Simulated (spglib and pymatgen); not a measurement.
# Dy6FeSb2 structure problem

Space group P-62m (No. 189); a = 8.2274 Å, b = 8.2274 Å, c = 4.1420 Å, α = 90.00°, β = 90.00°, γ = 120.00°

| atom | site | symmetry | x | y | z |
|---|---|---|---|---|---|
| Dy | 3f | m2m | 0.0000 | 0.2344 | 0.0000 |
| Dy | 3g | m2m | 0.3991 | 0.3991 | 0.5000 |
| Fe | 1b | -62m | 0.0000 | 0.0000 | 0.5000 |
| Sb | 2c | -6.. | 0.3333 | 0.6667 | 0.0000 |

**Question.** Which lines does a powder of this crystal give with Ag Kα radiation (λ = 0.560885 Å)?

**Answer.** Simulated powder pattern, Ag Kα, λ = 0.560885 Å (kinematic, ideal powder, no thermal factors, no anomalous dispersion; the 30 strongest lines at most, above 1 %, up to 2θ = 30°):

```tsv
2θ (°)	I/Imax (%)	hkl
8.98	4.1	(1 0 -1 1)
11.03	100	(1 1 -2 1)
11.92	61	(2 0 -2 1)
11.95	67	(2 1 -3 0)
13.56	25	(3 0 -3 0)
14.27	29	(2 1 -3 1)
15.57	23	(0002)
15.67	5.4	(2 2 -4 0)
16.32	7.6	(3 1 -4 0)
18.09	22	(3 1 -4 1)
19.67	36	(2 1 -3 2)
19.74	6.9	(4 0 -4 1)
20.70	15	(3 0 -3 2)
20.78	7.4	(4 1 -5 0)
21.26	28	(3 2 -5 1)
22.16	4.0	(2 2 -4 2)
22.22	18	(4 1 -5 1)
22.62	6.0	(3 1 -4 2)
22.70	8.1	(5 0 -5 0)
23.60	4.9	(3 3 -6 0)
24.04	5.7	(4 2 -6 0)
24.74	11	(1 1 -2 3)
25.16	7.4	(2 0 -2 3)
25.30	9.7	(4 2 -6 1)
26.07	7.3	(4 1 -5 2)
26.39	4.8	(2 1 -3 3)
27.64	8.7	(5 0 -5 2)
28.40	5.5	(3 3 -6 2)
28.69	5.5	(3 1 -4 3)
28.77	6.5	(4 2 -6 2)
```

Structure: Materials Project mp-4189, relaxed with DFT. By spglib and pymatgen, symprec 0.01 Å.
